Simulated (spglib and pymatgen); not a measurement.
Na2CrF4 in P2₁/c

Space group P2₁/c (No. 14); a = 3.3388 Å, b = 9.3263 Å, c = 5.6285 Å, α = γ = 90.00°, β = 92.50°

```
atom  site  symmetry       x       y       z
----  ----  --------  ------  ------  ------
Na      4e         1  0.4879  0.3179  0.0784
Cr      2a        -1  0.0000  0.0000  0.0000
F       4e         1  0.0084  0.8036  0.1323
F       4e         1  0.4293  0.0486  0.2428
```

Q: Generate every atomic position in the conventional cell.

A: 14 atoms, in fractional coordinates:

```tsv
atom	x	y	z
Na	0.4879	0.1821	0.5784
Na	0.4879	0.3179	0.0784
Na	0.5121	0.6821	0.9216
Na	0.5121	0.8179	0.4216
Cr	0.0000	0.0000	0.0000
Cr	0.0000	0.5000	0.5000
F	0.0084	0.6964	0.6323
F	0.0084	0.8036	0.1323
F	0.9916	0.1964	0.8677
F	0.9916	0.3036	0.3677
F	0.4293	0.0486	0.2428
F	0.4293	0.4514	0.7428
F	0.5707	0.5486	0.2572
F	0.5707	0.9514	0.7572
```

Coordinates from mp-558383 of the Materials Project (computed, not measured). Worked out with spglib and pymatgen to 0.01 Å.
